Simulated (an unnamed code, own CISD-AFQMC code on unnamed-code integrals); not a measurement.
CH4Si, SMILES `C[SiH]` (lower singlet) (charge 0, multiplicity 1). This singlet lies 1.01 eV below the relaxed triplet at the level composite: frozen-core CCSD(T) with HF/cc-pVQZ and the correlation energy extrapolated as X^-3 from cc-pVTZ and cc-pVQZ, plus CCSDT(Q) minus CCSD(T) in cc-pVDZ // PBE0-D3(BJ)/def2-TZVP (unnamed code).

Cartesian coordinates (Å):
SMILES: [SiH]C
```xyz
6

C     -0.5205     0.0883    -0.0336
Si     1.2488     0.6749    -0.3613
H     -1.2855     0.7900    -0.3675
H     -0.6541    -0.1031     1.0389
H     -0.6837    -0.8791    -0.5261
H      1.8949    -0.5710     0.2496
```
Charge 0, multiplicity 1.

Frozen-core correlation energies in cc-pVDZ at a geometry from PBE0-D3(BJ)/def2-TZVP, on an HF energy of -329.06601 Ha (<S^2> = 0.00, restricted and unstable towards unrestricted orbitals). Wave-function levels are from the unnamed code, the walk from an own CISD-AFQMC code on the unnamed code integrals (time step 0.005/Ha, trial state from CCSD amplitudes, largest double 0.11).

| level | correlation energy (mHa) |
|---|---|
| MP2 | -232.4 |
| CCSD | -272.1 |
| CCSD(T) | -279.3 |
| CCSDT(Q) | -280.6 |

**Question.** What correlation energy does phaseless AFQMC give, and where does it lie among these levels?

**Answer.** -280.7 ± 0.2 mHa (one standard error). AFQMC minus each level: MP2 -48.3 mHa, CCSD -8.7 mHa, CCSD(T) -1.5 mHa, CCSDT(Q) -0.2 mHa.
